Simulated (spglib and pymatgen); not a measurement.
RbPH2O4: one structure

```xyz
16
Lattice="4.9017 0.0000 0.0000 0.0000 6.2169 0.0000 -2.3496 0.0000 7.1712" Properties=species:S:1:pos:R:3 pbc="T T T"
Rb     2.1311     4.6627     5.3269
Rb     0.4210     1.5542     1.8443
H      2.5720     1.5542     4.4375
H     -0.0199     4.6627     2.7337
H      2.4508     0.0000     0.0000
H      2.4508     3.1085     0.0000
P     -0.3156     1.5542     5.3962
P      2.8677     4.6627     1.7750
O     -1.3436     1.5542     4.1804
O      3.8957     4.6627     2.9907
O      1.0703     1.5542     4.7773
O      1.4819     4.6627     2.3939
O     -0.6199     0.2783     6.2408
O      3.1720     5.9386     0.9304
O      3.1720     3.3868     0.9304
O     -0.6199     2.8301     6.2408
```

Problem. Determine the space group and list the independent atoms.

Solution. Monoclinic, point group 2/m, Pearson symbol mP16; the primitive cell holds 16 atoms. Sites, in one of the equivalent choices of origin:

Space group P2₁/m (No. 11); a = 4.902 Å, b = 6.217 Å, c = 7.546 Å, α = γ = 90.00°, β = 108.14°

```
atom  site  symmetry       x       y       z
----  ----  --------  ------  ------  ------
Rb      2e         m  0.2092  0.2500  0.2572
H       2e         m  0.1787  0.7500  0.3812
H       2b        -1  0.5000  0.0000  0.0000
P       2e         m  0.2963  0.2500  0.7525
O       2e         m  0.0053  0.2500  0.5830
O       2e         m  0.5377  0.2500  0.6662
O       4f         1  0.2907  0.0448  0.8703
```

Structure: Materials Project mp-643791, relaxed with DFT. (spglib and pymatgen; tolerance 0.01 Å.)
